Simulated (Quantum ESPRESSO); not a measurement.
BaPb2C2(O3F)2, space group R-3m (No. 166):

```
BaPb2C2F2O6
1.0
    2.62438     1.51519     8.01714
   -2.62438     1.51519     8.01714
    0.00000    -3.03037     8.01714
Ba Pb C O F
1 2 2 6 2
Direct
  0.00000   0.00000   0.00000
  0.21656   0.21656   0.21656
  0.78344   0.78344   0.78344
  0.42981   0.42981   0.42981
  0.57019   0.57019   0.57019
  0.28768   0.71651   0.28768
  0.71232   0.28349   0.71232
  0.28768   0.28768   0.71651
  0.71232   0.71232   0.28349
  0.71651   0.28768   0.28768
  0.28349   0.71232   0.71232
  0.30982   0.30982   0.30982
  0.69018   0.69018   0.69018
```
The cell comes from the Materials Project (a computed structure). It is BaPb2C2(O3F)2 in R-3m; whether this form has been observed was not checked. Stability against distortions was not tested. Forces on the atoms reach 0.25 eV/Å at this level.

```json
[
 {"site": "Ba", "Wyckoff letter": "a", "site symmetry": "-3m"},
 {"site": "Pb", "Wyckoff letter": "c", "site symmetry": "3m"},
 {"site": "C", "Wyckoff letter": "c", "site symmetry": "3m"},
 {"site": "O", "Wyckoff letter": "h", "site symmetry": "m"},
 {"site": "F", "Wyckoff letter": "c", "site symmetry": "3m"}
]
```

Cores are frozen. Against all-electron runs on small test molecules, this scheme's |Vzz| missed by +9 % on C, −2 to +6 % on O, −6 to +4 % (−29 % in KF) on F. Ba, Pb had no test against all-electron runs. Spin–orbit coupling is left out, a limit on Ba, Pb.

Problem. Where does symmetry force the field gradient to vanish or to be axial, and what does the PAW reconstruction of the field gradient on a scalar-relativistic PBE ground state (a modified build of Quantum ESPRESSO, JTH datasets) give?

Solution. 
```json
[
 {"site": "Ba", "by symmetry": "axial, η = 0 (an axis of order 3 or more)", "Vzz (a.u.)": "-0.522", "η_Q": "0.00"},
 {"site": "Pb", "by symmetry": "axial, η = 0 (an axis of order 3 or more)", "Vzz (a.u.)": "-1.636", "η_Q": "0.00"},
 {"site": "C", "by symmetry": "axial, η = 0 (an axis of order 3 or more)", "Vzz (a.u.)": "0.361", "η_Q": "0.00"},
 {"site": "O", "by symmetry": "η is free", "Vzz (a.u.)": "1.111", "η_Q": "0.68"},
 {"site": "F", "by symmetry": "axial, η = 0 (an axis of order 3 or more)", "Vzz (a.u.)": "0.626", "η_Q": "0.00"}
]
```
